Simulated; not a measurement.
Worked example: relaxation of cell and atoms of SrO (Pm-3m, 2 atoms in the cell).

Computed with PBE (plane waves, PAW).

```xyz
2
Lattice="3.0017 0.0000 0.0000 0.0000 3.0017 0.0000 0.0000 0.0000 3.0017" Properties=species:S:1:pos:R:3 pbc="T T T"
Sr     0.0000     0.0000     0.0000
O      1.5008     1.5008     1.5008
```

Reference input (self-consistent single point, DFT, PBE, plane waves, default PAW files): basis.ecutwfc = 30.9 Ry; kpoints.mp_grid.grid = 11 11 11; hamiltonian.xc = pbe; hamiltonian.pseudopotentials = {kind: paw} (the program's default PAW files); scf.occupations.method = methfessel_paxton; scf.occupations.width = 0.0037 Ry. This run's input differs from it in these lines:

Input for the program:
```diff
@@ -10,3 +10,3 @@
 basis:
-  ecutwfc: 30.9 Ry
+  ecutwfc: 18.4 Ry
 kpoints:
@@ -22,2 +22,4 @@
     width: 0.0037 Ry
+relax:
+  cell: {}
 output:
```

Output (repeated stretches shortened):

```
   [... SCF lines of the steps left out ...]
relax step   1: F+E_penalty+E_count = -4111.87949348 eV  Δ(F+E_penalty+E_count) = +0.000e0 eV  max|allowed force component| = 6.081e-31 eV/Å  Δτ_max = 0.0000 Å  P = +14.770 GPa  Ω = 27.046 Å³  (6 SCF iters, dr2 threshold 1.00e-7 eV, accepted)
relax step   2: F+E_penalty+E_count = -4110.57005615 eV  Δ(F+E_penalty+E_count) = +1.309e0 eV  max|allowed force component| = 1.496e-30 eV/Å  Δτ_max = 0.0000 Å  P = -26.045 GPa  Ω = 31.197 Å³  energy of the carried Pulay correction = -1.132e0 eV  (6 [...]
   [... lines left out ...]
relax step  15: F+E_penalty+E_count = -4111.99496621 eV  Δ(F+E_penalty+E_count) = +1.736e-2 eV  max|allowed force component| = 1.512e-29 eV/Å  Δτ_max = 0.0000 Å  P = +0.001 GPa  Ω = 30.528 Å³  energy of the carried Pulay correction = -1.742e-2 eV  [...]
relax step  16: F+E_penalty+E_count = -4112.01484660 eV  Δ(F+E_penalty+E_count) = -1.988e-2 eV  max|allowed force component| = 1.433e-29 eV/Å  Δτ_max = 0.0000 Å  P = +0.047 GPa  Ω = 30.528 Å³  stress off target by 4.70e-2 GPa  SCF on the basis [...]
basis re-selected at this cell: Δ(F+E_penalty+E_count) = -1.988e-2 eV, ΔP = +0.046 GPa vs the last step
the relaxation is at rest under the 48 symmetry operations that the run kept from its start: a minimum is not shown …
Stability not checked (fill_not_monotonic)
Free energy (F): -4112.014847 eV
Internal energy: -4112.014847 eV  (E = F + TS)
   [... lines left out ...]
Fermi energy:    11.449367 eV
  cell:  # Å, volume = 30.5283 Å³
   [... lines left out ...]
    - [3.1253660388784823, -7.623472696532792e-35, 2.7484625248026177e-34]
    - [4.373465915379349e-34, 3.1253660388784823, -2.2469182684517754e-33]
    - [4.032415821060775e-34, -2.2790171008582292e-33, 3.1253660388784823]
  atoms:
    - { symbol: Sr, position: [4.399388437517517e-47, -3.742139560409978e-48, -1.1967248340397392e-48] }
    - { symbol: O, position: [0.49999999999999994, 0.49999999999999994, 0.49999999999999994] }
```

The run converged. 

Summary of the result:
```
Quantity                                                                             Value
------------------------------------------------  ----------------------------------------
Free energy E − TS (on the zero of these files)                              -4112.0148 eV
Top of the valence band (on the code's own zero)                                  10.06 eV
Gap on the k-point mesh                                                            2.78 eV
Pressure                                                                          0.05 GPa
Final cell                                        a = b = c = 3.1254 Å, α = β = γ = 90.00°
Final volume per atom                                                             15.26 Å³
Relaxation steps                                                                        16
```

The starting cell was generated: these elements placed on a structure prototype, without a prior relaxation; it need not be a known phase or ordering of this composition. Its lattice was rescaled by a random factor within 2.5 % of one. The relaxation keeps the symmetry of its start, so its end need not be a minimum. The program's pressure includes its estimate of the finite-basis (Pulay) stress. Without the estimate this run gives -41.74 GPa. The cutoff lies below the one recommended for these files.
